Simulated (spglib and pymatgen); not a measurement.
Space group P6₃ (No. 173); a = 9.9746 Å, b = 9.9746 Å, c = 6.0664 Å, α = 90.00°, β = 90.00°, γ = 120.00°

| atom | site | symmetry | x | y | z |
|---|---|---|---|---|---|
| Sm | 6c | 1 | 0.3752 | 0.2342 | 0.2454 |
| Mn | 2a | 3.. | 0.0000 | 0.0000 | 0.0229 |
| Ga | 2b | 3.. | 0.3333 | 0.6667 | 0.1689 |
| S | 6c | 1 | 0.0937 | 0.2414 | 0.2965 |
| S | 6c | 1 | 0.0948 | 0.5797 | 0.0097 |
| S | 2b | 3.. | 0.6667 | 0.3333 | 0.0401 |

Question: Which reflections appear in the electron diffraction pattern down [111]?

Answer: one of each Friedel pair, out to 0.46 1/Å (kinematic intensities, thin crystal, no double diffraction; above 0.5 % of the strongest):

```csv
hkl,g (1/Å),d (Å),I (%)
1 -1 0,0.116,8.638,3.7
1 0 -1,0.201,4.964,14
0 1 -1,0.201,4.964,14
2 -2 0,0.232,4.319,14
2 -1 -1,0.260,3.853,22
1 -2 1,0.260,3.853,22
3 -2 -1,0.348,2.875,28
2 -3 1,0.348,2.875,25
1 1 -2,0.386,2.592,42
2 0 -2,0.403,2.482,100
0 2 -2,0.403,2.482,100
4 -3 -1,0.449,2.228,61
3 -4 1,0.449,2.228,1.9
3 -1 -2,0.450,2.222,45
1 -3 2,0.450,2.222,12
4 -4 0,0.463,2.160,17
```

Coordinates from mp-1191873 of the Materials Project (computed, not measured). By spglib and pymatgen, symprec 0.01 Å.
